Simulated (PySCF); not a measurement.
Donors bound to Ga(H)3. Isolated molecules, 0 K electronic values unless said otherwise. One relaxed conformer stands for each flexible species; it need not be the lowest. Strings in code marks are SMILES.

The numbers are results of ωB97X-D3(BJ)/def2-TZVP // PBE0-D3(BJ)/def2-SVP (PySCF), not measurements. Excitations are Tamm–Dancoff values on a coarser integration grid. The basis has no diffuse functions, so Rydberg states are missing or too high.

```csv
species,S1–T1 gap (TDA) (eV),S1 excitation (TDA) (eV),S1 oscillator strength
free base NH3 (`N`),–,–,–
adduct with O(CH3)2,0.42,6.79,0.004
free base O(CH3)2 (`COC`),0.29,7.84,0.057
free base NCH (`C#N`),–,7.77,0.000
```
